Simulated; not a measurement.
# Work function of bcc W face by face (PBEsol)

Does the work function of W follow how densely a face is packed?

All values are computed: unnamed code, PBEsol, plane waves, scalar-relativistic unless marked; slabs or sheets with vacuum, the vacuum level from the planar mean of the electrostatic potential.

```
 face  atoms in the slab  top-layer atoms per Å²  work function (eV)
(211)                 12                   0.082                4.41
(100)                  8                   0.100                4.20
(110)                  6                   0.141                4.88
```

The densest face listed is +0.47 eV against the most open one. The two ends fit Smoluchowski's order, but the faces between don't rise in step with packing, so thin-slab scatter or the band structure matters as much.

The slabs are 1×1 cuts on the parent's lattice, 10.7 to 13.8 Å between the outer relaxed layers.

Wall times in the study that this comes from, which may hold more runs than are used here (PBEsol, W, cutoff 420 eV), on shared hosts:

| run | atoms | k-mesh | hardware | wall time |
| --- | --- | --- | --- | --- |
| relaxation of atoms | 12 | 18×18×1 | 4 threads of Arm Neoverse V1 | 5 min |
| SCF, states at listed k-points, fields at the nuclei and DOS | 12 | 22×22×1 | 4 threads of Arm Neoverse V1 | 2.4 min |
| relaxation of atoms | 8 | 10×10×1 | 4 threads of Intel Xeon at 2.80GHz (Skylake/Cascade Lake) | 25 s |
| SCF, states at listed k-points and DOS | 8 | 12×12×1 | 4 threads of Intel Xeon at 2.80GHz (Skylake/Cascade Lake) | 24 s |
| relaxation of atoms | 6 | 18×18×1 | 4 threads of Intel Xeon at 2.80GHz (Skylake/Cascade Lake) | 50 s |
| SCF, states at listed k-points and DOS | 6 | 24×24×1 | 4 threads of Intel Xeon at 2.80GHz (Skylake/Cascade Lake) | 28 s |

[Logs are printed without paths, hosts, clocks, repeated set-up lines and the standing remarks that a program may print on its own settings, such as how far it seeks lower states.]
